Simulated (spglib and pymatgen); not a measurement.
Space group P6₃/mmc (No. 194); a = 6.8191 Å, b = 6.8191 Å, c = 5.0194 Å, α = 90.00°, β = 90.00°, γ = 120.00°

```
atom  site  symmetry       x       y       z
----  ----  --------  ------  ------  ------
Pr      2d      -6m2  0.6667  0.3333  0.2500
Hg      6h       mm2  0.1611  0.3222  0.2500
```

All Hg atoms are moved by 0.15 Å along [010], the rest is kept.

### Question
What space group results, and how do the sites split?

### Answer
Orthorhombic, point group mm2 (order 4, from 24), Pearson symbol oS16. Geometry alone; nothing is said of energy. Sites in one of the equivalent settings:

Space group Ama2 (No. 40); a = 5.019 Å, b = 11.811 Å, c = 6.819 Å, α = β = γ = 90.00°

```json
[
 {"atom": "Pr", "site": "4b", "symmetry": "m..", "x": "0.2500", "y": "0.3333", "z": "0.0000"},
 {"atom": "Hg", "site": "4b", "symmetry": "m..", "x": "0.2500", "y": "0.0805", "z": "0.2636"},
 {"atom": "Hg", "site": "4b", "symmetry": "m..", "x": "0.2500", "y": "0.0805", "z": "0.7804"},
 {"atom": "Hg", "site": "4b", "symmetry": "m..", "x": "0.7500", "y": "0.1611", "z": "0.0220"}
]
```

Structure: Materials Project mp-861487, relaxed with DFT. (spglib and pymatgen; tolerance 0.01 Å.)
